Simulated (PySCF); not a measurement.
Gas-phase reaction: 2 GeH₃Cl + GeH₂ → Cl₂ + Ge₃H₈

Energies from PySCF, thermal terms from the rigid-rotor harmonic-oscillator model, ideal gas at 1 bar. † marks an energy on the PBE0/def2-TZVP geometry and frequencies; other levels use their own. All species are closed-shell singlets. B3LYP is the form with VWN-RPA correlation. Ge: all electrons, no relativistic terms. GeH₂: computed as isolated molecules; such fragments, hydroxides, amides, oligomers or adducts are transient or little studied in the gas.

ωB97X-V/def2-TZVP† gives ΔH°(298 K) = 85 kJ.

What do B3LYP/def2-TZVP†, PBE/def2-TZVP†, PBE/def2-SVP give?

B3LYP/def2-TZVP†: 104 kJ; PBE/def2-TZVP†: 65 kJ; PBE/def2-SVP: 78 kJ. For scale, ΔH°(298 K) is 85 kJ at this level, 94 kJ at ωB97M-V/def2-TZVP†, and runs from 20 to 164 kJ over the 18 levels computed.
